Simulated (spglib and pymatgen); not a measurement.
## V$_{2}$CuO$_{6}$: one structure

```
V2CuO6
1.0
    3.54596     0.00000     0.00000
    1.60550     4.58286     0.00000
    0.34596     2.30668     6.03356
V Cu O
2 1 6
Direct
  0.17454   0.61802   0.15336
  0.82546   0.38198   0.84664
  0.00000   0.00000   0.50000
  0.02253   0.94438   0.22187
  0.97747   0.05562   0.77813
  0.28197   0.31101   0.39079
  0.71803   0.68899   0.60921
  0.31291   0.38640   0.93146
  0.68709   0.61360   0.06854
```

Task: Give the reciprocal lattice vectors (with 2π) and the volume of the Brillouin zone.

Result: rows in 1/Å:
```
 1.7719  -0.6208   0.1357
 0.0000   1.3710  -0.5242
 0.0000   0.0000   1.0414
```

Zone volume 2.530 Å⁻³.

Task: How many irreducible k-points remain of a Γ-centred 7×5×4 mesh, with time reversal?

Result: 71 of 140.

Structure: Materials Project mp-690658, relaxed with DFT. Worked out with spglib and pymatgen to 0.01 Å.
